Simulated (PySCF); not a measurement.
Precursor series Mo Cl-CH3. All species are isolated molecules in the gas phase. One relaxed conformer stands for each flexible species; it need not be the lowest.

The HOMO from two functionals at the same geometries (PBE-D3(BJ)/def2-SVP), both in PySCF: PBE-D3(BJ)/def2-TZVP and B3LYP-D3(BJ)/def2-TZVP. B3LYP has the VWN-RPA correlation part, as in Gaussian. 

```tsv
species	PBE-D3(BJ)/def2-TZVP (eV)	B3LYP-D3(BJ)/def2-TZVP (eV)
0 of 6 Cl replaced by CH3 ([Mo(Cl)6])	-7.84	-8.91
1 of 6 Cl replaced by CH3	-6.80	-7.91
2 of 6 Cl replaced by CH3 ([Mo(Cl)4(CH3)2])	-7.12	-8.14
3 of 6 Cl replaced by CH3 ([Mo(Cl)3(CH3)3])	-6.71	-7.71
4 of 6 Cl replaced by CH3 ([Mo(Cl)2(CH3)4])	-6.22	-7.19
5 of 6 Cl replaced by CH3	-6.36	-7.35
6 of 6 Cl replaced by CH3 ([Mo(CH3)6])	-5.86	-6.81
```

Over these rows, drawn at random from the members with no instability flagged (it was tested for open shells, ions and some series alone), PBE minus B3LYP-D3(BJ): mean +1.02 eV, from +0.95 eV to +1.11 eV.
